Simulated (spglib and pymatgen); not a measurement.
**BaTeMo₂O₉ in P2₁**

```cif
data_Ba2Mo4O18Te2
_chemical_formula_sum 'Ba2 Te2 Mo4 O18'
_space_group_name_H-M_alt 'P21'
_space_group_IT_number 4
_space_group_name_Hall 'P 2yb'
_cell_length_a 5.70228
_cell_length_b 7.58707
_cell_length_c 9.00991
_cell_angle_alpha 90.000
_cell_angle_beta 90.446
_cell_angle_gamma 90.000
loop_
_atom_site_label
_atom_site_type_symbol
_atom_site_symmetry_multiplicity
_atom_site_Wyckoff_symbol
_atom_site_fract_x
_atom_site_fract_y
_atom_site_fract_z
_atom_site_occupancy
Ba1 Ba 2 a 0.27910 0.25300 0.06550 1
Te1 Te 2 a 0.60960 0.48570 0.41730 1
Mo1 Mo 2 a 0.78350 0.04900 0.32510 1
Mo2 Mo 2 a 0.22290 0.72960 0.23250 1
O1 O 2 a 0.71120 0.02450 0.13410 1
O2 O 2 a 0.00640 0.20890 0.32400 1
O3 O 2 a 0.02430 0.34970 0.64310 1
O4 O 2 a 0.23710 0.88440 0.08600 1
O5 O 2 a 0.28730 0.56860 0.44110 1
O6 O 2 a 0.53410 0.26490 0.32910 1
O7 O 2 a 0.54160 0.40450 0.62430 1
O8 O 2 a 0.50110 0.60250 0.19730 1
O9 O 2 a 0.02040 0.57460 0.16000 1
```

Task: How many optical modes are there at Γ, of which symmetry, and which show in IR and Raman spectra?

Result: Point group 2, 26 atoms in the primitive cell, 78 modes. Γ = 39A + 39B. Acoustic: A + 2B. IR active: 38A + 37B. Raman active: 38A + 37B. Silent: none. (Labels as in phonopy's character tables, standard setting.)

Structure: Materials Project mp-19049, relaxed with DFT. By spglib and pymatgen, symprec 0.01 Å.
